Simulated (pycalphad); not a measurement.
Computed with pycalphad from the COST 507 light-alloy database (1999), at 1 atm. The data set is of 1999 and partly superseded. Phase fractions are per mole of atoms.

### Question
Give the equilibrium state of Cr-5.7Cu (at.%) at 1300 K.

### Answer
```
T = 1300.00 K, P = 101325 Pa, N = 1 mol of atoms
G = -55581 J/mol, H = 29542 J/mol, S = 65.48 J/(mol K)  (SER reference)
chemical potentials (J/mol): Cr -54883, Cu -67123
phase             fraction      x(Cr)      x(Cu)
BCC_A2              0.9427     1.0000   7.34e-09
FCC_A1              0.0573     0.0059     0.9941
```

### Question
Give the equilibrium state of Cr-5.7Cu (at.%) at 1550 K.

### Answer
```
T = 1550.00 K, P = 101325 Pa, N = 1 mol of atoms
G = -72938 J/mol, H = 40191 J/mol, S = 72.99 J/(mol K)  (SER reference)
chemical potentials (J/mol): Cr -72006, Cu -88352
phase             fraction      x(Cr)      x(Cu)
BCC_A2              0.9400     1.0000   1.29e-07
LIQUID              0.0600     0.0504     0.9496
```

FCC_A1 is fcc; BCC_A2 is bcc.
